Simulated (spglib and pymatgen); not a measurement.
## CeMgIn3Rh: a form to analyse

Space group Pmma (No. 51); a = 8.3032 Å, b = 4.4458 Å, c = 7.3713 Å, α = 90.00°, β = 90.00°, γ = 90.00°

| atom | site | symmetry | x | y | z |
|---|---|---|---|---|---|
| Ce | 2e | mm2 | 0.2500 | 0.0000 | 0.4004 |
| Mg | 2a | .2/m. | 0.0000 | 0.0000 | 0.0000 |
| In | 4j | .m. | 0.0538 | 0.5000 | 0.6937 |
| In | 2f | mm2 | 0.2500 | 0.5000 | 0.0575 |
| Rh | 2e | mm2 | 0.7500 | 0.0000 | 0.2232 |

Question: List the strongest reflections for Cu Kα radiation (λ = 1.54184 Å).

Answer: Simulated powder pattern, Cu Kα, λ = 1.54184 Å (kinematic, ideal powder, no thermal factors, no anomalous dispersion; the 30 strongest lines at most, above 1 %, up to 2θ = 90°):

```csv
2θ (°),I/Imax (%),hkl
16.08,10,(101)
21.40,18,(200)
23.37,12,(011)
29.44,58,(210)
31.89,100,(211)
32.48,11,(202)
33.37,90,(112)
34.62,19,(301)
36.57,15,(003)
38.20,48,(103)
38.43,68,(212)
40.29,39,(311)
40.58,58,(020)
40.77,14,(302)
42.01,16,(013)
43.60,23,(400)
54.00,12,(313)
54.38,11,(321)
56.95,29,(123)
58.88,9.3,(322)
61.08,17,(420)
64.23,16,(314)
65.08,22,(512)
66.86,16,(015)
68.15,12,(503)
68.41,11,(231)
69.27,10,(132)
72.41,9.8,(232)
81.75,14,(225)+(206)
82.44,14,(523)
```

The structure is the DFT-relaxed one (GGA, GGA+U or r2SCAN) of Materials Project entry mp-1213919. (spglib and pymatgen; tolerance 0.01 Å.)
